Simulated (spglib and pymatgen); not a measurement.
HoNiB4: one structure

A powder of HoNiB4 is tetragonal.

Simulated powder pattern, Cu Kα1, λ = 1.54056 Å (kinematic, ideal powder, no thermal factors, no anomalous dispersion; the 18 strongest lines at most, above 1 %, up to 2θ = 90°):

```json
[
 {"2θ (°)": "20.94", "I/Imax (%)": "13"},
 {"2θ (°)": "23.75", "I/Imax (%)": "76"},
 {"2θ (°)": "28.65", "I/Imax (%)": "20"},
 {"2θ (°)": "31.87", "I/Imax (%)": "86"},
 {"2θ (°)": "33.84", "I/Imax (%)": "21"},
 {"2θ (°)": "33.87", "I/Imax (%)": "28"},
 {"2θ (°)": "40.13", "I/Imax (%)": "100"},
 {"2θ (°)": "42.61", "I/Imax (%)": "15"},
 {"2θ (°)": "44.92", "I/Imax (%)": "14"},
 {"2θ (°)": "48.61", "I/Imax (%)": "33"},
 {"2θ (°)": "49.37", "I/Imax (%)": "17"},
 {"2θ (°)": "54.80", "I/Imax (%)": "20"},
 {"2θ (°)": "59.31", "I/Imax (%)": "27"},
 {"2θ (°)": "61.22", "I/Imax (%)": "12"},
 {"2θ (°)": "66.61", "I/Imax (%)": "12"},
 {"2θ (°)": "71.80", "I/Imax (%)": "12"},
 {"2θ (°)": "71.82", "I/Imax (%)": "12"},
 {"2θ (°)": "85.02", "I/Imax (%)": "19"}
]
```

Q: What lattice and cell parameters give these lines?

A: Centring I, a = 7.4851 Å, b = 7.4851 Å, c = 8.4794 Å, α = 90.00°, β = 90.00°, γ = 90.00°. Lines: 20.94° (002), 23.75° (200), 28.65° (211), 31.87° (202), 33.84° (220), 33.87° (103), 40.13° (222), 42.61° (004), 44.92° (321), 48.61° (400), 49.37° (204), 54.80° (420), 59.31° (422), 61.22° (215), 66.61° (404), 71.80° (424), 71.82° (325), 85.02° (622). The structure behind the pattern has space group I4/mmm (No. 139); the lines alone need not fix it.

Coordinates from mp-1192149 of the Materials Project (computed, not measured). (spglib and pymatgen; tolerance 0.01 Å.)
